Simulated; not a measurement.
**GdZn5 (P6/mmm): the Drude term of Re ε in the infrared**

Re ε of GdZn5 (P6/mmm) along x at low photon energies is read from one computed spectrum; the carriers' damping was typed as γ = 0.1 eV. x, y and z are the Cartesian axes of the input cell.

Cell: a, b, c = 5.383, 5.383, 4.215 Å (primitive vectors), 6 atoms.

Method: PBE, independent particles, k-mesh 6×6×5 with interpolation inside its cells, Gaussian parameter 0.1 eV.

Launch of the response step: `dft run input.yaml --threads 4 --pin off --max-ram 8192MiB --backend cpu --events-out ev --progress --plain --runs-dir out`. The run took 25.7 min, on 4 threads of Intel(R) Xeon(R) Processor @ 2.50GHz (Skylake/Cascade Lake), on a shared host.

| photon energy E (eV) | wavelength (µm) | Re ε |
| --- | --- | --- |
| 0.25 | 4.96 | -167.8 |
| 0.30 | 4.13 | -128.6 |
| 0.35 | 3.54 | -106.5 |
| 0.40 | 3.10 | -87.0 |
| 0.50 | 2.48 | ? |
| 0.60 | 2.07 | -30.9 |
| 0.70 | 1.77 | -25.3 |

A Drude term over a constant background gives Re ε = ε_b − ωp²/(E² + γ²), linear in 1/(E² + γ²).

Working, on the rows shown:

| x = 1/(E² + γ²) (eV⁻²) | y = Re ε |
| --- | --- |
| 13.7931 | -167.8 |
| 10 | -128.6 |
| 7.54717 | -106.5 |
| 5.88235 | -87 |
| 2.7027 | -30.9 |
| 2 | -25.3 |

Means: x̄ = 6.9876, ȳ = -91.017. Σ(x − x̄)(y − ȳ) = -1234, Σ(x − x̄)² = 100.2. Slope = -1234 / 100.2 = -12.32; intercept = ȳ − slope · x̄ = -4.9124. The line misses the rows shown by at most 9.6.

Question: What does the fit predict for the withheld row, and how well does it do?

Answer: At x = 3.8462 the line gives y = -52.307. The run gave -50.3, so the interpolation is off by 2, 1.4 % of the range in the table.

Refitted with all rows, the slope is -12.37 and the intercept -4.3005. These give ωp = √(−slope) = 3.52 eV, against 4.27 eV from the program's Fermi-surface sum, and an intercept of -4.3. Taking the program's Drude term off the rows leaves 84 at the lowest energy and 11 at the highest, so the background isn't constant: interband transitions lie in or near the window, and neither fitted number can be trusted. The values come from a sum over the points of one k-mesh and carry its error, which is largest for Fermi-surface quantities. Spin-orbit coupling is left out.
